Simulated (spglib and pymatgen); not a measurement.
Simulated powder pattern, Co Kα, λ = 1.79026 Å (kinematic, ideal powder, no thermal factors, no anomalous dispersion; the 14 strongest lines at most, above 1 %, up to 2θ = 90°):

```json
[
 {"2θ (°)": "25.16", "I/Imax (%)": "28"},
 {"2θ (°)": "28.45", "I/Imax (%)": "27"},
 {"2θ (°)": "36.09", "I/Imax (%)": "29"},
 {"2θ (°)": "36.36", "I/Imax (%)": "88"},
 {"2θ (°)": "40.53", "I/Imax (%)": "83"},
 {"2θ (°)": "40.72", "I/Imax (%)": "100"},
 {"2θ (°)": "46.41", "I/Imax (%)": "43"},
 {"2θ (°)": "50.70", "I/Imax (%)": "37"},
 {"2θ (°)": "52.29", "I/Imax (%)": "34"},
 {"2θ (°)": "64.66", "I/Imax (%)": "21"},
 {"2θ (°)": "68.17", "I/Imax (%)": "36"},
 {"2θ (°)": "71.17", "I/Imax (%)": "24"},
 {"2θ (°)": "75.82", "I/Imax (%)": "23"},
 {"2θ (°)": "87.72", "I/Imax (%)": "19"}
]
```

Task: To which candidate does the pattern belong?
(A) Pr(SiRu)2, I4/mmm (No. 139), a = b = 4.2115 Å, c = 9.8657 Å, α = β = γ = 90.00°
(B) Pr(SiAg)2, I4/mmm (No. 139), a = b = 4.2524 Å, c = 10.6804 Å, α = β = γ = 90.00°
(C) PrSi2Ni, Cmcm (No. 63), a = 4.1813 Å, b = 16.4395 Å, c = 4.0629 Å, α = β = γ = 90.00°
(D) Pr(SiPd)2, I4/mmm (No. 139), a = b = 4.2417 Å, c = 9.9491 Å, α = β = γ = 90.00°

Result: C, PrSi2Ni, Cmcm (No. 63), a = 4.1813 Å, b = 16.4395 Å, c = 4.0629 Å, α = β = γ = 90.00°

Other candidates: Pr(SiRu)2, DFT-relaxed, Materials Project mp-4904; Pr(SiPd)2, DFT-relaxed, Materials Project mp-3278; Pr(SiAg)2, DFT-relaxed, Materials Project mp-31203.

Coordinates from mp-5493 of the Materials Project (computed, not measured). Worked out with spglib and pymatgen to 0.01 Å.
